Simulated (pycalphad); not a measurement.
All values are pycalphad results on the COST 507 light-alloy database (1999) (1 atm), not direct measurements. The data set is of 1999 and partly superseded. Phase fractions are per mole of atoms.

Give the equilibrium state of Al-1.63Mn-0.34Fe (at.%) at 452 °C.


```
T = 725.00 K, P = 101325 Pa, N = 1 mol of atoms
G = -28059 J/mol, H = 9067 J/mol, S = 51.21 J/(mol K)  (SER reference)
chemical potentials (J/mol): Al -26162, Mn -116955, Fe -148718
phase             fraction      x(Al)      x(Mn)      x(Fe)
FCC_A1              0.8647     0.9996   0.000436   8.23e-07
AL6MN               0.1353     0.8571     0.1177     0.0251
```

Give the equilibrium state of Al-1.63Mn-0.34Fe (at.%) at 677 °C.

liquid, fraction 0.944, with 1.0 Mn, 0.20 Fe at.%; AL6MN, fraction 0.056, with 11.5 Mn, 2.8 Fe at.%.

Database names, with the compositions (at.%) that they take in these runs: AL6MN: Al 86 Mn 11 Fe 2. FCC_A1 is fcc.
